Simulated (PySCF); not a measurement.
Gas-phase reaction: C4H10 (isobutane) + C2H4 = 2 C3H7 (n-propyl)

Computed with PySCF and rigid-rotor harmonic-oscillator thermochemistry at 1 bar. Table values come from the NASA 1993 polynomials. † marks an energy on the PBE0/def2-TZVP geometry and frequencies; other levels use their own. MP2 freezes the core. 6-31G* has spherical d functions here. Open shells (unrestricted): C3H7 (n-propyl) (multiplicity 2); the rest are closed-shell singlets. B3LYP is the form with VWN-RPA correlation. No R ln 2 is added for the mirror-image form of C3H7 (n-propyl). MP2 isn't extrapolated to the basis-set limit; its ΔH°(298 K) is 282.9 kJ in def2-SVP and 291.9 kJ in def2-TZVPP. The harmonic model lacks anharmonicity and excited electronic states, which grow with temperature; levels with a mode under 35 cm⁻¹ are left out. Internal rotation in C4H10 (isobutane), C3H7 (n-propyl) is treated as a harmonic vibration of one conformer, which makes the entropy rough. The table's entry may be an old estimate for C3H7 (n-propyl) (not checked at source).

```
level               ΔH°(298 K), kJ  minus table  ΔG°(1800 K), kJ
------------------  --------------  -----------  ---------------
table                        283.5            -            167.8
B3LYP/def2-TZVP†             259.5        -24.0            126.9
BLYP/def2-TZVP†              264.7        -18.8            132.0
HF/6-31G*                    161.4       -122.1             37.1
M06-2X/def2-TZVP†            276.2         -7.3            143.6
MP2/def2-SVP†                282.9         -0.6            150.2
MP2/def2-TZVPP†              291.9          8.4            159.3
PBE/def2-SVP                 260.4        -23.1            131.6
PBE/def2-TZVP†               260.5        -23.0            127.9
PBE0/def2-TZVP               248.1        -35.4            115.5
ωB97M-V/def2-TZVP†           278.7         -4.8            146.1
ωB97X-V/def2-TZVP†           270.0        -13.5            137.4
```
